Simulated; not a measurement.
DFT, PBE, plane waves, the program's default PAW files: KSn2I5 (from the phase in space group 140, mp-23534) (K2Sn4I10), 16 atoms. Basis and mesh were picked for this test and aren't claimed converged.

- cell: 10.25, 10.25, 10.25 Å; 127.8, 127.8, 76.9°
- task: single point
- k mesh: 4×4×4
- hamiltonian.xc: pbe
- kind of files: paw
- scf.occupations.method: fermi_dirac
- scf.occupations.width: 0.05 eV
- output.forces: true
- binding of workers (--pin): off
- k-point pools (--kpoint-pools): 1
- memory maximum (--max-ram): 8GiB
- accuracy: medium (default)
- basis.precision: auto (default)
- basis.xc_grid: 2 (default)
- scf.mixing.algorithm: auto (default)
- scf.mixing.preconditioner: auto (default)
- scf.convergence.dr2_threshold: 6.51593e-07 (default)
- scf.lower_state_search: light (default)
- k-points after symmetry: 13
- bands at the start: 138
- electrons: 244
- plane waves at Γ: 12735
- cutoff (eV): 420
- FFT grid: 72×72×72
- symmetry operations: 16

One run each.

All on 4 threads. Base settings, kept where nothing else is said: scf.eigensolver.kind = auto (default), scf.eigensolver.mixed_precision = false (default), scf.eigensolver.cushion = auto (default), scf.eigensolver.full_accuracy = false (default), scf.algorithm = auto (default) (scf.eigensolver.max_subspace_factor, scf.eigensolver.real_solve not set). The settings tried:
- scf.algorithm = direct_min
- the base settings
- scf.eigensolver.kind = davidson, scf.eigensolver.max_subspace_factor = 2
- scf.eigensolver.kind = davidson, scf.eigensolver.max_subspace_factor = 6
- scf.algorithm = density_mixing
- scf.eigensolver.kind = davidson
- scf.eigensolver.real_solve = false
- scf.eigensolver.mixed_precision = true
- scf.eigensolver.kind = davidson, scf.eigensolver.cushion = true
- scf.eigensolver.kind = davidson, scf.eigensolver.mixed_precision = true
- scf.eigensolver.full_accuracy = true

Problem. Which settings need the fewest applications of H to a band, which the most, and do any fail to converge?

Solution. Fewest applications of H to a band, with those close behind: scf.eigensolver.real_solve = false (26093); the base settings (26185); scf.algorithm = density_mixing (26185). Most among those that reach the base run's result: scf.algorithm = direct_min (85660). All converged.

```tsv
setting	applications of H to a band	SCF iterations (all cycles of the run, searches included)	end
scf.eigensolver.real_solve = false	26093	6	converged
the base settings	26185	6	converged
scf.algorithm = density_mixing	26185	6	converged
scf.eigensolver.kind = davidson, scf.eigensolver.mixed_precision = true	38686	6	converged
scf.eigensolver.mixed_precision = true	38686	6	converged
scf.eigensolver.kind = davidson	38811	6	converged
scf.eigensolver.kind = davidson, scf.eigensolver.max_subspace_factor = 6	38811	6	converged
scf.eigensolver.kind = davidson, scf.eigensolver.cushion = true	41706	6	converged
scf.eigensolver.kind = davidson, scf.eigensolver.max_subspace_factor = 2	48699	7	converged
scf.eigensolver.full_accuracy = true	60021	6	converged
scf.algorithm = direct_min	85660	6	converged
```

An iteration's cost differs between solvers, so these counts don't give the time.

Keys are those of the program.
